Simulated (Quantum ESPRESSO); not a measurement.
```
CELL_PARAMETERS angstrom
      0.00000     4.28455     4.28455
      4.28455     0.00000     4.28455
      4.28455     4.28455     0.00000
ATOMIC_POSITIONS crystal
  Rb 0.25000 0.25000 0.25000
  Rb 0.75000 0.75000 0.75000
  Li 0.50000 0.50000 0.50000
  In 0.00000 0.00000 0.00000
  F  0.24715 0.24715 0.75285
  F  0.75285 0.75285 0.24715
  F  0.75285 0.24715 0.24715
  F  0.24715 0.75285 0.75285
  F  0.24715 0.75285 0.24715
  F  0.75285 0.24715 0.75285
```
Geometry: a computed entry of the Materials Project; it was not checked against measured cells. It is Rb2LiInF6 in Fm-3m; whether this form has been observed was not checked. Stability against distortions was not tested.

With PBE (a modified build of Quantum ESPRESSO; gradients by PAW reconstruction on its ground state; JTH PAW datasets, 22.5 Ha):

| quantity | PBE |
|---|---|
| Vzz F (a.u.) | 0.934 |

Cores are frozen. Against all-electron runs on small test molecules, this scheme's |Vzz| missed by −6 to +4 % (−29 % in KF) on F.

### Question
What does the LDA, on its own JTH datasets and the same geometry, give?

### Answer
```tsv
quantity	LDA	LDA − PBE
Vzz F (a.u.)	0.946	+0.012
```

As single numbers, gradients under 0.02 a.u. lie near what cutoff and mesh leave (some 0.003 a.u. in our sweeps).
